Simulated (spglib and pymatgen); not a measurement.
MnZn$_{3}$: a form to analyse

```
CELL_PARAMETERS angstrom
      5.47264     0.00000     0.00000
     -2.73632     4.73945     0.00000
      0.00000     0.00000     4.35061
ATOMIC_POSITIONS crystal
  Mn 0.33333 0.66667 0.75000
  Mn 0.66667 0.33333 0.25000
  Zn 0.16838 0.33677 0.25000
  Zn 0.83162 0.66323 0.75000
  Zn 0.83162 0.16838 0.75000
  Zn 0.16838 0.83162 0.25000
  Zn 0.66323 0.83162 0.25000
  Zn 0.33677 0.16838 0.75000
```

Write the same structure as an XYZ file.


```xyz
8
Lattice="5.4726 0.0000 0.0000 -2.7363 4.7394 0.0000 0.0000 0.0000 4.3506" Properties=species:S:1:pos:R:3 pbc="T T T"
Mn     0.0000     3.1596     3.2630
Mn     2.7363     1.5798     1.0877
Zn     0.0000     1.5961     1.0877
Zn     2.7363     3.1433     3.2630
Zn     4.0904     0.7980     3.2630
Zn    -1.3541     3.9414     1.0877
Zn     1.3541     3.9414     1.0877
Zn     1.3823     0.7980     3.2630
```

Coordinates from mp-975079 of the Materials Project (computed, not measured). (spglib and pymatgen; tolerance 0.01 Å.)
